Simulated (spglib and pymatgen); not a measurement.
## CrAgSnS4: one structure

Space group Imma (No. 74); a = 7.357 Å, b = 7.576 Å, c = 10.530 Å, α = β = γ = 90.00°

```
atom  site  symmetry       x       y       z
----  ----  --------  ------  ------  ------
Cr      4c     .2/m.  0.2500  0.2500  0.2500
Ag      4e       mm2  0.0000  0.2500  0.6348
Sn      4a     2/m..  0.0000  0.0000  0.0000
S       8i       .m.  0.2400  0.2500  0.0200
S       8h       m..  0.0000  0.0366  0.2450
```

**Question.** Compute the powder pattern for Cu Kα1 radiation (λ = 1.54056 Å).

**Answer.** Simulated powder pattern, Cu Kα1, λ = 1.54056 Å (kinematic, ideal powder, no thermal factors, no anomalous dispersion; the 30 strongest lines at most, above 1 %, up to 2θ = 90°):

| 2θ (°) | d (Å) | I/Imax (%) | hkl |
|---|---|---|---|
| 14.68 | 6.031 | 16 | (101) |
| 23.85 | 3.727 | 52 | (112) |
| 24.18 | 3.678 | 30 | (200) |
| 27.79 | 3.208 | 100 | (121) |
| 27.99 | 3.185 | 16 | (013) |
| 28.15 | 3.168 | 58 | (103) |
| 28.25 | 3.157 | 46 | (211) |
| 33.94 | 2.639 | 28 | (220) |
| 34.03 | 2.633 | 14 | (004) |
| 38.11 | 2.359 | 8.2 | (222) |
| 41.48 | 2.175 | 11 | (132) |
| 41.75 | 2.162 | 14 | (024) |
| 42.34 | 2.133 | 10 | (312) |
| 44.31 | 2.042 | 26 | (231) |
| 44.62 | 2.029 | 15 | (015) |
| 44.72 | 2.025 | 12 | (105) |
| 44.82 | 2.020 | 31 | (321) |
| 45.06 | 2.010 | 14 | (303) |
| 47.99 | 1.894 | 22 | (040) |
| 48.82 | 1.864 | 86 | (224) |
| 49.52 | 1.839 | 22 | (400) |
| 56.57 | 1.626 | 16 | (143) |
| 66.72 | 1.401 | 6.9 | (424) |
| 67.68 | 1.383 | 6.6 | (145) |
| 67.94 | 1.379 | 7.9 | (343) |
| 68.22 | 1.374 | 8.7 | (127) |
| 68.84 | 1.363 | 7.6 | (415) |
| 71.43 | 1.319 | 12 | (440) |
| 78.72 | 1.215 | 9.1 | (327)+(435) |
| 88.58 | 1.103 | 9.2 | (543)+(219) |

Structure: Materials Project mp-1226291, relaxed with DFT. (spglib and pymatgen; tolerance 0.01 Å.)
